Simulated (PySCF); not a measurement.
Gas-phase reaction: CrO₂F₂ + FO ⇌ CrO₃ + 3 F

Method: PySCF energies plus ideal-gas RRHO corrections (1 bar). S°(298 K) at PBE0/def2-TZVP differs from the NASA 1993 table for CrO₃ (+11 J/mol/K); whether the harmonic model or the table's entry is off was not settled. † marks an energy on the PBE0/def2-TZVP geometry and frequencies; other levels use their own. MP2 and CCSD(T) freeze the core. 6-31G* has spherical d functions here. Open shells (unrestricted): FO (multiplicity 2, electronic degeneracy 4), F (multiplicity 2, electronic degeneracy 6); the rest are closed-shell singlets. Spin-orbit splitting is ignored; it lowers the true energy and changes the entropy of FO, F. MP2 isn't extrapolated to the basis-set limit; its ΔH°(298 K) is 662.5 kJ in def2-SVP and 672.9 kJ in def2-TZVPP. CCSD(T) isn't extrapolated to the basis-set limit; its ΔH°(298 K) is 588.2 kJ in def2-SVP and 644.6 kJ in def2-TZVPP. The harmonic model lacks anharmonicity and excited electronic states, which grow with temperature; levels with a mode under 35 cm⁻¹ are left out. Strong static correlation: CrO₃. Warning, large T1 diagnostic: CrO₂F₂, CrO₃ (CCSD(T)/def2-TZVPP†).

ΔH° and ΔS° at 298 K: BLYP/def2-TZVP† 743 kJ, 239 J/K; CCSD(T)/def2-TZVPP† 645 kJ, 239 J/K; HF/6-31G* 368 kJ, 246 J/K; M06-2X/def2-TZVP† 674 kJ, 239 J/K; MP2/def2-SVP† 662 kJ, 239 J/K.

Q: With the heat capacities included, give log10 K (1 bar) at 600, 800, 1400, 1600, 2000 K from BLYP/def2-TZVP†, CCSD(T)/def2-TZVPP†, HF/6-31G*, M06-2X/def2-TZVP†, MP2/def2-SVP†.

A: 
| T (K) | BLYP/def2-TZVP† | CCSD(T)/def2-TZVPP† | HF/6-31G* | M06-2X/def2-TZVP† | MP2/def2-SVP† |
|---|---|---|---|---|---|
| 600 | -52.1 | -43.5 | -19.0 | -46.1 | -45.1 |
| 800 | -35.9 | -29.4 | -10.9 | -31.3 | -30.6 |
| 1400 | -14.9 | -11.3 | -0.5 | -12.4 | -11.9 |
| 1600 | -11.4 | -8.2 | 1.3 | -9.2 | -8.8 |
| 2000 | -6.6 | -4.0 | 3.7 | -4.8 | -4.4 |
